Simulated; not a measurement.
A self-consistent single point of GaN (R3m, 2 atoms in the cell) with the unnamed code.

Computed with PBE (plane waves, PAW; the unnamed code).

```
CELL_PARAMETERS angstrom
      0.00000     2.24870     2.24870
      2.24870     0.00000     2.24870
      2.24870     2.24870     0.00000
ATOMIC_POSITIONS crystal
  Ga 0.00642 0.00642 0.00642
  N  0.25000 0.25000 0.25000
```

Reference input (self-consistent single point, DFT, PBE, plane waves, default PAW files): basis.ecutwfc = 420 eV; kpoints.mp_grid.grid = 9 9 9; hamiltonian.xc = pbe; hamiltonian.pseudopotentials = {kind: paw} (the program's default PAW files); scf.occupations.method = fermi_dirac; scf.occupations.width = 0.02 eV. This run's input differs from it in these lines:

Input for the unnamed code:
```diff
@@ -9,3 +9,3 @@
 basis:
-  ecutwfc: 420.0
+  ecutwfc: 840.0
 kpoints:
```

Log, with long lists cut:

```
SCF iter   1: F=—  HF=-4167.883634 eV  |F-HF|=—  |Δ(HF+E_count)|=         —  Δρ=9.93e-4  dr2=6.61e-5  ethr=1.77e-3  ⟨swp⟩=5.0  Hψ=7997  notcnv=0
all-band conjugate gradients solve this SCF's bands
preconditioner: auto → none
SCF iter   2: F=—  HF=-4167.883518 eV  |F-HF|=—  |Δ(HF+E_count)|=   1.16e-4  Δρ=4.58e-4  dr2=1.23e-5  ethr=3.67e-7  ⟨swp⟩=3.0  Hψ=3368  notcnv=0
SCF iter   3: F=—  HF=-4167.883561 eV  |F-HF|=—  |Δ(HF+E_count)|=   4.28e-5  Δρ=1.20e-4  dr2=1.14e-6  ethr=6.81e-8  ⟨swp⟩=2.0  Hψ=1854  notcnv=0
SCF iter   4: F=—  HF=-4167.883562 eV  |F-HF|=—  |Δ(HF+E_count)|=   1.41e-6  Δρ=2.28e-5  dr2=2.59e-8  ethr=6.35e-9  ⟨swp⟩=2.0  Hψ=1804  notcnv=0
iter 5 did not close the SCF: its close was put off for the readings that it lacked (scf_convergence_deferred on its scf_iter line)
SCF iter   5: F=-4167.883562 eV  HF=-4167.883562 eV  |F-HF|=2.66e-8  |Δ(HF+E_count)|=   2.24e-8  Δρ=2.13e-5  dr2=3.70e-8  ethr=1.44e-10  ⟨swp⟩=3.6  Hψ=2447  notcnv=0
SCF iter   6: F=-4167.883562 eV  HF=-4167.883562 eV  |F-HF|=2.72e-10  |Δ(HF+E_count)|=   1.06e-8  Δρ=3.05e-6  dr2=6.58e-10  ethr=1.44e-10  ⟨swp⟩=3.2  Hψ=5181  notcnv=0
SCF 1 converged in 6 iterations: F = -4167.883562 eV  dr2 = 6.58e-10
Free energy (F): -4167.883562 eV
Internal energy: -4167.883562 eV  (E = F + TS)
E sigma→0 (E₀):  -4167.883562 eV
Fermi energy:    10.661307 eV
--- Forces (eV/Å), atoms counted from 1 ---
  atom   1  Ga    -0.41507894    -0.41507894    -0.41507894
  atom   2  N      0.41508176     0.41508176     0.41508176
--- Stress (GPa, compression-positive) ---
        6.535575       2.081733       2.081733
        2.081733       6.535575       2.081733
        2.081733       2.081733       6.535575
  P = ⅓ Tr σ = 6.5356 GPa (65.356 kbar)
  The stress holds the Pulay correction. Without it, at fixed plane waves, as pw.x and ABINIT print it: P = 6.5279 GPa
```

The run converged in 6 iterations. Against the reference run the free energy falls by 3.9 meV/atom, the pressure hardly changes (6.57 to 6.54 GPa), the largest force stays at 0.719 eV/Å and the gap on the mesh hardly changes (1.703 to 1.705 eV).

The starting cell has typed, rounded lattice constants, without a prior relaxation at this level. Its lattice was rescaled by up to half a per cent. One atom was moved a little off its site on purpose. The unnamed code's pressure includes its estimate of the finite-basis (Pulay) stress.
